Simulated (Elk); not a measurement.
Elk 10.2.4 runs on several systems. Levels: (1) DFT, PBE, all-electron FP-LAPW, Elk's shipped species files; (2) DFT, PBE, spin-polarised, all-electron FP-LAPW, Elk's shipped species files. Common settings: task = ground state, xctype = 20, maxscl = 100, mixtype = 3 (default), mixsdb = 5 (default), broydpm = [0.4, 0.15] (default), rgkmax = 7 (default), empty states an atom (nempty) = 4 (default), epspot (Hartree) = 1e-06 (default), epsengy (Hartree) = 0.0001 (default).

One run each, counts alone.

| no. | system | kind | level | swidth | ngridk | spinpol | reducebf | cell edges (Å) | k-points after symmetry | largest matrix size | valence states | layout | self-consistent loops |
|---|---|---|---|---|---|---|---|---|---|---|---|---|---|
| 1 | a generated cell (prototype structure at a guessed volume, not a measured phase) of CaH2 (space group P1 as run), 3 atoms | compound, bulk | (1) | 0.001 Hartree | 8×8×8 | not set | not set | 5.9×5.9×5.9 | 512 | 336 | 18 | 4 threads, 1 BLAS thread | 18 |
| 2 | a generated cell (prototype structure at a guessed volume, not a measured phase) of KSn (space group P1 as run), 2 atoms | metal, bulk | (1) | 0.004 Hartree | 6×6×6 | not set | not set | 4.0×4.0×4.0 | 216 | 199 | 23 | 4 threads, 1 BLAS thread | 15 |
| 3 | a generated cell (prototype structure at a guessed volume, not a measured phase) of VSn (space group P4/mmm), 2 atoms, spin-polarised from a ferromagnetic start | metal, bulk, spin-polarised | (2) | 0.004 Hartree | 8×8×6 | true | 0.5 | 3.0×3.0×3.9 | 60 | 124 | 50 | 4 threads, 1 BLAS thread | 27 |
| 4 | a generated cell (prototype structure at a guessed volume, not a measured phase) of NaCoTe2 (space group R-3m), 4 atoms, spin-polarised from a ferromagnetic start, ending non-magnetic | compound, bulk, spin-polarised | (2) | 0.004 Hartree | 8×8×8 | true | 0.5 | 7.6×7.6×7.6 | 65 | 332 | 88 | 4 threads, 1 BLAS thread | 33 |
| 5 | a generated cell (prototype structure at a guessed volume, not a measured phase) of HgSe (space group P1 as run), 4 atoms | compound, long cell | (1) | 0.001 Hartree | 4×4×1 | not set | not set | 4.6×4.6×18.7 | 16 | 1108 | 50 | 4 threads, 1 BLAS thread | 30 |
| 6 | a generated cell (prototype structure at a guessed volume, not a measured phase) of CuF (space group Pmn2_1), 4 atoms, spin-polarised from a ferromagnetic start, ending non-magnetic | compound, long cell, spin-polarised | (2) | 0.004 Hartree | 8×8×1 | true | 0.5 | 2.8×3.3×18.1 | 40 | 1314 | 80 | 4 threads, 1 BLAS thread | 31 |
| 7 | a generated cell (prototype structure at a guessed volume, not a measured phase) of Li2S (space group P1 as run), 3 atoms | compound, bulk | (1) | 0.001 Hartree | 6×6×6 | not set | not set | 4.0×4.0×4.0 | 216 | 274 | 18 | 4 threads, 1 BLAS thread | 15 |
| 8 | a generated cell (prototype structure at a guessed volume, not a measured phase) of YHf (space group P4/mmm), 2 atoms | metal, bulk | (1) | 0.004 Hartree | 8×8×6 | not set | not set | 3.4×3.4×4.5 | 60 | 151 | 27 | 4 threads, 1 BLAS thread | 16 |
| 9 | a generated cell (prototype structure at a guessed volume, not a measured phase) of LaV (space group Pm-3m), 2 atoms, spin-polarised from a ferromagnetic start | metal, bulk, spin-polarised | (2) | 0.004 Hartree | 6×6×6 | true | 0.5 | 3.7×3.7×3.7 | 20 | 162 | 40 | 4 threads, 1 BLAS thread | 21 |

Changes, each made alone in every run:
A. mixsdb: 5 (default) → 2

For which of these systems does each change cut the self-consistent loops by over a quarter (and by three or more), and for which does it raise them so?


- A helps for no system and costs for 3, 5; within the bar: 1, 2, 4, 6, 7, 8, 9.

| no. | before | A (ratio) |
|---|---|---|
| 1 | 18 | 21 (1.2) |
| 2 | 15 | 14 (0.93) |
| 3 | 27 | 38 (1.4) |
| 4 | 33 | 34 (1.0) |
| 5 | 30 | 51 (1.7) |
| 6 | 31 | 27 (0.87) |
| 7 | 15 | 17 (1.1) |
| 8 | 16 | 17 (1.1) |
| 9 | 21 | 21 (1.0) |

Pairs with a ratio agree in their result (bars such as 2.0 meV/atom in energy, 0.050 μB in site moment sizes).
